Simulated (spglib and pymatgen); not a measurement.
```cif
data_Cd2La2Tl2
_chemical_formula_sum 'La2 Tl2 Cd2'
_space_group_name_H-M_alt 'P63/mmc'
_space_group_IT_number 194
_space_group_name_Hall '-P 6c 2c'
_cell_length_a 4.99860
_cell_length_b 4.99860
_cell_length_c 7.86391
_cell_angle_alpha 90.000
_cell_angle_beta 90.000
_cell_angle_gamma 120.000
loop_
_atom_site_label
_atom_site_type_symbol
_atom_site_symmetry_multiplicity
_atom_site_Wyckoff_symbol
_atom_site_fract_x
_atom_site_fract_y
_atom_site_fract_z
_atom_site_occupancy
La1 La 2 a 0.00000 0.00000 0.00000 1
Tl1 Tl 2 d 0.66667 0.33333 0.25000 1
Cd1 Cd 2 c 0.33333 0.66667 0.25000 1
```

Which lines does a powder of this crystal give with Mo Kα radiation (λ = 0.71073 Å)?

Simulated powder pattern, Mo Kα, λ = 0.71073 Å (kinematic, ideal powder, no thermal factors, no anomalous dispersion; the 30 strongest lines at most, above 1 %, up to 2θ = 45°):

```csv
2θ (°),d (Å),I/Imax (%),hkl
10.37,3.932,13,(0002)
10.75,3.792,12,(1 0 -1 1)
14.03,2.911,100,(1 0 -1 2)
16.35,2.499,81,(1 1 -2 0)
18.24,2.242,3.6,(1 0 -1 3)
19.40,2.109,17,(1 1 -2 2)
19.61,2.087,3.0,(2 0 -2 1)
20.83,1.966,14,(0004)
21.60,1.896,32,(2 0 -2 2)
24.59,1.669,1.7,(2 0 -2 3)
25.63,1.602,3.1,(2 1 -3 1)
26.59,1.545,42,(1 1 -2 4)
27.21,1.511,33,(2 1 -3 2)
28.51,1.443,17,(3 0 -3 0)
29.67,1.388,2.1,(2 1 -3 3)
30.42,1.355,4.8,(3 0 -3 2)
32.91,1.254,9.2,(1 0 -1 6)
33.04,1.250,11,(2 2 -4 0)
34.72,1.191,3.1,(2 2 -4 2)
35.58,1.163,17,(3 0 -3 4)
35.66,1.161,2.9,(1 1 -2 6)
36.06,1.148,14,(3 1 -4 2)
36.96,1.121,6.3,(2 0 -2 6)
39.38,1.055,12,(2 2 -4 4)
39.82,1.043,4.9,(4 0 -4 2)
40.66,1.023,9.2,(2 1 -3 6)
42.39,0.983,1.6,(0008)
42.97,0.970,1.5,(3 0 -3 6)
43.32,0.963,7.5,(3 2 -5 2)
44.20,0.945,8.3,(4 1 -5 0)
```

The structure is the DFT-relaxed one (GGA, GGA+U or r2SCAN) of Materials Project entry mp-1018753. (spglib and pymatgen; tolerance 0.01 Å.)
